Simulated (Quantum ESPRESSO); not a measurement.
# Quadrupole interaction in Cs$_{2}$RbAlBr$_{6}$

```yaml
crystal:
  lattice:
    - [0.00000, 5.81807, 5.81807]
    - [5.81807, 0.00000, 5.81807]
    - [5.81807, 5.81807, 0.00000]
  atoms:
    - { symbol: Cs, position: [0.75000, 0.75000, 0.75000] }
    - { symbol: Cs, position: [0.25000, 0.25000, 0.25000] }
    - { symbol: Rb, position: [0.50000, 0.50000, 0.50000] }
    - { symbol: Al, position: [0.00000, 0.00000, 0.00000] }
    - { symbol: Br, position: [0.78243, 0.21757, 0.21757] }
    - { symbol: Br, position: [0.21757, 0.78243, 0.78243] }
    - { symbol: Br, position: [0.21757, 0.78243, 0.21757] }
    - { symbol: Br, position: [0.78243, 0.21757, 0.78243] }
    - { symbol: Br, position: [0.21757, 0.21757, 0.78243] }
    - { symbol: Br, position: [0.78243, 0.78243, 0.21757] }
```
The cell comes from the Materials Project (a computed structure). It is Cs2RbAlBr6 in Fm-3m; whether this form has been observed was not checked. Stability against distortions was not tested.

Computed: field gradients by the PAW reconstruction of the field gradient on a scalar-relativistic PBE ground state (a modified build of Quantum ESPRESSO, JTH datasets), 20 Ha, k-mesh 4×4×4 through Γ.

| site | site symmetry | Vzz (a.u.) | η_Q | ∣C_Q∣ (MHz) |
|---|---|---|---|---|
| Cs (atoms 1, 2) | -43m | 0 | – | 0 (¹³³Cs) |
| Rb (atom 3) | m-3m | 0 | – | 0 (⁸⁵Rb) |
| Al (atom 4) | m-3m | 0 | – | 0 (²⁷Al) |
| Br (atoms 5, 6, 7, 8, 9, 10) | 4mm | 2.469 | 0.00 | 182 (⁷⁹Br) |

Quadrupole moments taken as inputs (sizes, barn, from the tables of PySCF and pymatgen): ¹³³Cs 0.00343, ⁸⁵Rb 0.276, ²⁷Al 0.1466, ⁷⁹Br 0.313.

Principal values are ordered |Vxx| ≤ |Vyy| ≤ |Vzz|, η = (Vxx − Vyy)/Vzz, and C_Q = eQVzz/h is given by its size. Cores are frozen. Against all-electron runs on small test molecules, this scheme's |Vzz| missed by −5 % on Br.
